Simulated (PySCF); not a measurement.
The scaffold SiH2(OH)-X carries different groups X. All species are isolated molecules in the gas phase. One relaxed conformer stands for each flexible species; it need not be the lowest. Strings in code marks are SMILES.

These are PySCF with PBE0-D4/def2-TZVP values and carry that method's errors. All candidates: neutral, multiplicity 1. Delta-SCF ions had no search for a lower state. Excitations are Tamm–Dancoff values on a coarser integration grid. The basis has no diffuse functions, so Rydberg states are missing or too high.

The T1 excitation (TDA) comes out as 6.57 eV and the S1 excitation (TDA) is 7.05 eV. The vertical ionisation energy (Delta-SCF) is 10.30 eV.

### Question
Which member has these values?
A) `O[SiH2]B(O)O`
B) `N[SiH2]O`
C) `OC[SiH2]O`
D) `O[SiH2]Cl` (H–O–Si–Cl torsion 61°)

### Answer
B, `N[SiH2]O`. The others give `OC[SiH2]O`: 5.92 eV, 6.39 eV, 9.81 eV; `O[SiH2]B(O)O`: 5.30 eV, 6.64 eV, 10.23 eV; `O[SiH2]Cl` (H–O–Si–Cl torsion 61°): 7.24 eV, 7.62 eV, 11.22 eV
